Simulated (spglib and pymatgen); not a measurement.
# CsHO in P2₁2₁2₁

```cif
data_H4Cs4O4
_chemical_formula_sum 'Cs4 H4 O4'
_space_group_name_H-M_alt 'P212121'
_space_group_IT_number 19
_space_group_name_Hall 'P 2ac 2ab'
_cell_length_a 4.41278
_cell_length_b 4.46864
_cell_length_c 13.18941
_cell_angle_alpha 90.000
_cell_angle_beta 90.000
_cell_angle_gamma 90.000
loop_
_atom_site_label
_atom_site_type_symbol
_atom_site_symmetry_multiplicity
_atom_site_Wyckoff_symbol
_atom_site_fract_x
_atom_site_fract_y
_atom_site_fract_z
_atom_site_occupancy
Cs1 Cs 4 a 0.24862 0.00756 0.15034 1
H1 H 4 a 0.14414 0.00331 0.44533 1
O1 O 4 a 0.26568 0.00116 0.38400 1
```

Q: Do the factor-group analysis of the Γ-point phonons.

A: Point group 222, 12 atoms in the primitive cell, 36 modes. Γ = 9A + 9B1 + 9B2 + 9B3. Acoustic: B1 + B2 + B3. IR active: 8B1 + 8B2 + 8B3. Raman active: 9A + 8B1 + 8B2 + 8B3. Silent: none. (Labels as in phonopy's character tables, standard setting.)

Structure: Materials Project mp-642682, relaxed with DFT. Worked out with spglib and pymatgen to 0.01 Å.
